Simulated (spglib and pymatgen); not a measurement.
# OsOF5: a form to analyse

Input:

```xyz
28
Lattice="9.2424 0.0000 0.0000 0.0000 8.5288 0.0000 0.0000 0.0000 4.9123" Properties=species:S:1:pos:R:3 pbc="T T T"
Os     8.1765     6.3966     4.6252
Os     1.0659     2.1322     0.2872
Os     5.6871     2.1322     2.1690
Os     3.5553     6.3966     2.7434
O      9.1833     6.3966     1.0562
O      0.0591     2.1322     3.8562
O      4.6802     2.1322     3.5123
O      4.5621     6.3966     1.4000
F      7.0908     6.3966     3.0695
F      2.1515     2.1322     1.8429
F      6.7727     2.1322     0.6133
F      2.4697     6.3966     4.2990
F      9.1344     7.7166     3.7087
F      0.1080     0.8122     1.2036
F      4.7291     0.8122     1.2526
F      4.5132     7.7166     3.6598
F      4.5132     5.0766     3.6598
F      4.7291     3.4522     1.2526
F      0.1080     3.4522     1.2036
F      9.1344     5.0766     3.7087
F      7.0056     7.7050     0.3322
F      2.2367     0.8238     4.5801
F      6.8579     0.8238     2.7884
F      2.3844     7.7050     2.1240
F      2.3844     5.0882     2.1240
F      6.8579     3.4406     2.7884
F      2.2367     3.4406     4.5801
F      7.0056     5.0882     0.3322
```

Problem. Find the space group, the conventional cell and the occupied Wyckoff positions.

Solution. Orthorhombic, point group mmm, Pearson symbol oP28; the primitive cell holds 28 atoms. Sites, in one of the equivalent choices of origin:

Space group Pnma (No. 62); a = 9.242 Å, b = 8.529 Å, c = 4.912 Å, α = 90.00°, β = 90.00°, γ = 90.00°

```csv
atom,site,symmetry,x,y,z
Os,4c,.m.,0.1153,0.2500,0.0585
O,4c,.m.,0.0064,0.2500,0.7850
F,4c,.m.,0.2328,0.2500,0.3752
F,8d,1,0.0117,0.0952,0.2450
F,8d,1,0.2420,0.0966,0.9324
```

Structure: Materials Project mp-504576, relaxed with DFT. Analysis: spglib and pymatgen, 0.01 Å.
